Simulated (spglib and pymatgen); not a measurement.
## TbHg3 in P6₃/mmc

Space group P6₃/mmc (No. 194); a = 6.625 Å, b = 6.625 Å, c = 4.949 Å, α = 90.00°, β = 90.00°, γ = 120.00°

```json
[
 {"atom": "Tb", "site": "2d", "symmetry": "-6m2", "x": "0.6667", "y": "0.3333", "z": "0.2500"},
 {"atom": "Hg", "site": "6h", "symmetry": "mm2", "x": "0.1653", "y": "0.3306", "z": "0.2500"}
]
```

In a 2×2×2 supercell of the conventional cell, repeated periodically, the Tb atom at (0.6667, 0.3333, 0.2500) of the first cell is removed; no atom relaxes.

Q: Give the symmetry of the changed crystal and its independent sites.

A: Hexagonal, point group -6m2 (order 12, from 24), Pearson symbol hP63. (No energy is implied.) Sites in one of the equivalent settings:

Space group P-6m2 (No. 187); a = 13.2495 Å, b = 13.2495 Å, c = 9.8987 Å, α = 90.00°, β = 90.00°, γ = 120.00°

```json
[
 {"atom": "Tb", "site": "6n", "symmetry": ".m.", "x": "0.3333", "y": "0.1667", "z": "0.2500"},
 {"atom": "Tb", "site": "2h", "symmetry": "3m.", "x": "0.3333", "y": "0.6667", "z": "0.2500"},
 {"atom": "Tb", "site": "1b", "symmetry": "-6m2", "x": "0.0000", "y": "0.0000", "z": "0.5000"},
 {"atom": "Tb", "site": "3j", "symmetry": "mm2", "x": "0.0000", "y": "0.5000", "z": "0.0000"},
 {"atom": "Tb", "site": "3k", "symmetry": "mm2", "x": "0.5000", "y": "0.5000", "z": "0.5000"},
 {"atom": "Hg", "site": "6l", "symmetry": "m..", "x": "0.0013", "y": "0.2507", "z": "0.0000"},
 {"atom": "Hg", "site": "6m", "symmetry": "m..", "x": "0.0013", "y": "0.2507", "z": "0.5000"},
 {"atom": "Hg", "site": "3j", "symmetry": "mm2", "x": "0.5013", "y": "0.2507", "z": "0.0000"},
 {"atom": "Hg", "site": "3k", "symmetry": "mm2", "x": "0.5013", "y": "0.2507", "z": "0.5000"},
 {"atom": "Hg", "site": "3j", "symmetry": "mm2", "x": "0.2493", "y": "0.4987", "z": "0.0000"},
 {"atom": "Hg", "site": "3k", "symmetry": "mm2", "x": "0.2493", "y": "0.4987", "z": "0.5000"},
 {"atom": "Hg", "site": "6n", "symmetry": ".m.", "x": "0.0840", "y": "0.1680", "z": "0.2500"},
 {"atom": "Hg", "site": "12o", "symmetry": "1", "x": "0.0840", "y": "0.4160", "z": "0.2500"},
 {"atom": "Hg", "site": "6n", "symmetry": ".m.", "x": "0.5840", "y": "0.1680", "z": "0.2500"}
]
```

Structure: Materials Project mp-867288, relaxed with DFT. By spglib and pymatgen, symprec 0.01 Å.
